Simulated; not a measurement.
Habitual settings against a tight run: ZrGa₂ (P1, 6 atoms in the cell)

Self-consistent single point.

```
CELL_PARAMETERS angstrom
      1.99242    -6.45796     0.00000
      1.99242     6.45796     0.00000
      0.00000     0.00000     4.12735
ATOMIC_POSITIONS crystal
  Zr 0.35924 0.65692 0.50491
  Zr 0.62489 0.32866 0.49675
  Ga 0.00634 0.00603 0.50242
  Ga 0.49863 0.50519 0.99258
  Ga 0.19124 0.82624 0.99060
  Ga 0.81965 0.17695 0.01274
```

Method of the run: PBEsol, default PAW files made with PBE (plane waves).

Base settings: basis.ecutwfc = 420 eV; kpoints.mp_grid.grid = 5 5 5; hamiltonian.xc = pbesol; hamiltonian.pseudopotentials = {kind: paw} (the program's default PAW files); scf.occupations.method = cold; scf.occupations.width = 0.272 eV.

Tight run (finer mesh or higher cutoff; not a proven limit): basis.ecutwfc: 420 eV → 590 eV; kpoints.mp_grid.grid: 5 5 5 → 7 7 7; scf.convergence.dr2_threshold: default (1e-07 eV) → 1e-09 eV. It gave Fermi level (on the code's own zero) 13.08 eV; pressure -1.75 GPa; largest force (vector length) 1.255 eV/Å.

Quick runs, as changes from the base:
- A: the base itself
- B: basis.ecutwfc: 420 eV → 295 eV; kpoints.mp_grid.grid: 5 5 5 → 4 4 4; kpoints.mp_grid.shift: default → 0.5 0.5 0.5
- C: basis.ecutwfc: 420 eV → 210 eV; kpoints.mp_grid.grid: 5 5 5 → 2 2 2; kpoints.mp_grid.shift: default → 0.5 0.5 0.5; scf.convergence.dr2_threshold: default (1e-07 eV) → 0.0001 eV
- D: basis.ecutwfc: 420 eV → 335 eV; kpoints.mp_grid.grid: 5 5 5 → 2 2 2; hamiltonian.xc: pbesol → lda [LDA (PW92)]
- E: basis.ecutwfc: 420 eV → 250 eV; kpoints.mp_grid.grid: 5 5 5 → 1 1 1; hamiltonian.xc: pbesol → lda; width narrowed by the program to 0.1810 eV [LDA (PW92)]

Energies are extrapolated to zero smearing width, which holds to low order in the width alone.

Dashes: energy of D, E, another energy zero.

† marks runs with another functional, U, potentials or spin treatment: their distance from the tight run is not a convergence error alone.

The count of work is k-points × plane waves × bands × iterations; it is no time. 

Pressures in the table are the program's without its Pulay estimate, at a fixed set of plane waves; the tight run's value above holds the estimate.

The starting cell comes from a database of computed structures (which also holds hypothetical and non-ambient phases and stackings), without a prior relaxation at this level. Its atoms were displaced at random from the sites of space group no. 65. In the base run, forces exceed 1 eV/Å.

```tsv
run	energy less tight (meV/atom)	pressure less tight (GPa)	largest miss in a force vector (eV/Å)	count of work / tight
A	5.3	0.02	0.072	0.18
B	102.7	-9.62	0.099	0.046
C	4310.2	-182.91	1.047	0.0030
D†	–	-3.98	0.539	0.018
E†	–	-51.59	5.534	0.0016
```

Among the runs at the tight run's level, the energy misses run from 5.3 to 4310.2 meV/atom.

Left out of this page: 1 run of the series outside the window shown, repeating another row's setting, or not comparable.

Keys are those of the program.
